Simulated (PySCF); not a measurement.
Gas-phase reaction: 2 C3H6 (propylene) → C6H6 + 3 H2

Method: PySCF energies (xtb for GFN2) plus ideal-gas RRHO corrections (1 bar). Table values come from the NASA 1993 polynomials. † marks an energy on the PBE0/def2-TZVP geometry and frequencies; other levels use their own. MP2 freezes the core. 6-31G* has spherical d functions here. All species are closed-shell singlets. B3LYP is the form with VWN-RPA correlation. MP2 isn't extrapolated to the basis-set limit; its ΔH°(298 K) is 23.1 kJ in def2-SVP and 12.0 kJ in def2-TZVPP. The harmonic model lacks anharmonicity and excited electronic states, which grow with temperature; levels with a mode under 35 cm⁻¹ are left out. Internal rotation in C3H6 (propylene) is treated as a harmonic vibration of one conformer, which makes the entropy rough.

| level | ΔH°(298 K), kJ | minus table | ΔG°(2000 K), kJ |
|---|---|---|---|
| table | 43.5 | - | -270.0 |
| B3LYP/6-31G* | 43.2 | -0.3 | -270.3 |
| B3LYP/def2-TZVP† | 41.4 | -2.1 | -271.1 |
| GFN2-xTB | 75.5 | 32.0 | -241.6 |
| HF/6-31G* | 86.1 | 42.6 | -230.1 |
| MP2/def2-SVP† | 23.1 | -20.4 | -289.3 |
| MP2/def2-TZVPP† | 12.0 | -31.5 | -300.4 |
| PBE0/def2-SVP† | 57.1 | 13.6 | -255.3 |
| ωB97X-V/def2-TZVP† | 55.3 | 11.8 | -257.1 |
